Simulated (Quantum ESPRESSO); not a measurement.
```xyz
4
Lattice="2.8038 0.0000 0.0000 0.0000 2.8038 0.0000 0.0000 0.0000 20.0996" Properties=species:S:1:pos:R:3 pbc="T T T"
Ti     1.4019     1.4019     7.0000
Ti     1.4019     1.4019    11.0664
Al     0.0000     0.0000     9.0332
Al     0.0000     0.0000    13.0996
```

Computed with PBE, PseudoDojo standard norm-conserving (PBE) pseudopotentials (plane waves; Quantum ESPRESSO).

The set-up and first iterations of a Quantum ESPRESSO log for a (001) slab of TiAl (cut from a parent of space group no. 123; 4 atoms in the cell):

```
     Message from routine setup:
     using ibrav=0 with symmetry is DISCOURAGED, use correct ibrav instead
     G-vector sticks info
     --------------------
     sticks:   dense  smooth     PW     G-vecs:    dense   smooth      PW
     Sum         757     757    221               112947   112947   18301

     bravais-lattice index     =            0
     lattice parameter (alat)  =       5.2985  a.u.
     unit-cell volume          =    1066.3279 (a.u.)^3
     number of atoms/cell      =            4
     number of atomic types    =            2
     number of electrons       =        30.00
     number of Kohn-Sham states=           19
     kinetic-energy cutoff     =      85.0000  Ry
     charge density cutoff     =     340.0000  Ry
     scf convergence threshold =      1.0E-10
     mixing beta               =       0.3000
     number of iterations used =            8  plain     mixing
     Exchange-correlation= PBE
   [... lines left out ...]

     ./Al.upf
     Pseudo is Norm-conserving + core correction, Zval =  3.0
     Using radial grid of 1876 points,  6 beta functions with:

     atomic species   valence    mass     pseudopotential
     Ti               12.00    47.86700     Ti( 1.00)
     Al                3.00    26.98150     Al( 1.00)

      8 Sym. Ops. (no inversion) found

   Cartesian axes

     site n.     atom                  positions (alat units)
         1        Ti     tau(   1) = (   0.5000000   0.5000000   2.4965778  )
         2        Ti     tau(   2) = (   0.5000000   0.5000000   3.9468706  )
         3        Al     tau(   3) = (   0.0000000   0.0000000   3.2217242  )
         4        Al     tau(   4) = (   0.0000000   0.0000000   4.6720170  )

     number of k points=    15  Fermi-Dirac smearing, width (Ry)=  0.0037
                       cart. coord. in units 2pi/alat
        k(    1) = (   0.0000000   0.0000000   0.0000000), wk =   0.0312500
        k(    2) = (   0.0000000   0.1250000   0.0000000), wk =   0.1250000
        k(    3) = (   0.0000000   0.2500000   0.0000000), wk =   0.1250000
   [... 12 lines left out ...]

     Dense  grid:   112947 G-vectors     FFT dimensions: (  32,  32, 225)

     Initial potential from superposition of free atoms

     starting charge      29.9919, renormalised to      30.0000

     negative rho (up, down):  9.986E-06 0.000E+00
     Self-consistent Calculation

     iteration #  1     ecut=    85.00 Ry     beta= 0.30

     negative rho (up, down):  2.478E-07 0.000E+00

     total energy              =    -245.78389053 Ry
     estimated scf accuracy    <       2.13317647 Ry

     iteration #  2     ecut=    85.00 Ry     beta= 0.30

     negative rho (up, down):  2.011E-08 0.000E+00

     total energy              =    -244.36036582 Ry
     estimated scf accuracy    <      79.80472244 Ry

     iteration #  3     ecut=    85.00 Ry     beta= 0.30

     total energy              =    -245.73737923 Ry
     estimated scf accuracy    <      21.97301791 Ry
```

Task: Will this run converge, and how will it end?

Result: The run converged in 28 iterations. Convergence of the loop says nothing yet on basis, mesh or lower states. Warnings to mind: c_bands:  1 eigenvalues not converged. It ends on: free energy E − TS -3355.9277 eV; Fermi level (on the code's own zero) 2.15 eV; pressure averaged over the cell with its vacuum -1.24 GPa; largest force (vector length) 0.458 eV/Å. The log goes on:

```
   [... 23 blocks of this kind left out ...]

     iteration # 27     ecut=    85.00 Ry     beta= 0.30

     total energy              =    -246.65613657 Ry
     estimated scf accuracy    <          4.1E-10 Ry

     iteration # 28     ecut=    85.00 Ry     beta= 0.30
     End of self-consistent calculation

     the Fermi energy is     2.1497 ev

!    total energy              =    -246.65613657 Ry
     estimated scf accuracy    <          9.7E-11 Ry
     smearing contrib. (-TS)   =      -0.00351938 Ry
     internal energy E=F+TS    =    -246.65261718 Ry

     convergence has been achieved in  28 iterations

     Forces acting on atoms (cartesian axes, Ry/au):

     atom    1 type  1   force =     0.00000000    0.00000000    0.01401763
     atom    2 type  1   force =     0.00000000    0.00000000    0.01429749
     atom    3 type  2   force =     0.00000000    0.00000000   -0.01780807
     atom    4 type  2   force =     0.00000000    0.00000000   -0.01050705

     Total force =     0.028783     Total SCF correction =     0.000022

          total   stress  (Ry/bohr**3)                   (kbar)     P=      -12.44
  -0.00008945   0.00000000   0.00000000          -13.16        0.00        0.00
   0.00000000  -0.00008945   0.00000000            0.00      -13.16        0.00
   0.00000000   0.00000000  -0.00007485            0.00        0.00      -11.01

   JOB DONE.
```

For comparison: a first run was changed to give this one (lattice scaled in the plane by 0.98), and from it to this one the free energy falls by 22.8 meV/atom and the largest force goes from 0.497 to 0.458 eV/Å.

The starting cell comes from a database of computed structures (which also holds hypothetical and non-ambient phases and stackings), without a prior relaxation at this level. The slab is cut from that crystal, and its faces are unrelaxed. Its lattice was rescaled in the plane by a random factor within 2.5 % of one. For this run, on top of that: lattice scaled in the plane by 0.98. Spin polarisation is off. The two faces of this cut differ, and no dipole correction was used.

The run was DFT, PBE, plane waves, PseudoDojo standard norm-conserving (PBE) pseudopotentials. Main settings of its input:

- ecutwfc = 85 Ry
- occupations = smearing
- smearing = fd
- degauss = 0.0036749 Ry
- potentials = {Ti: Ti.upf, Al: Al.upf}
- K_POINTS = automatic 8 8 1 0 0 0
- conv_thr = 1e-10 Ry
- mixing_beta = 0.3
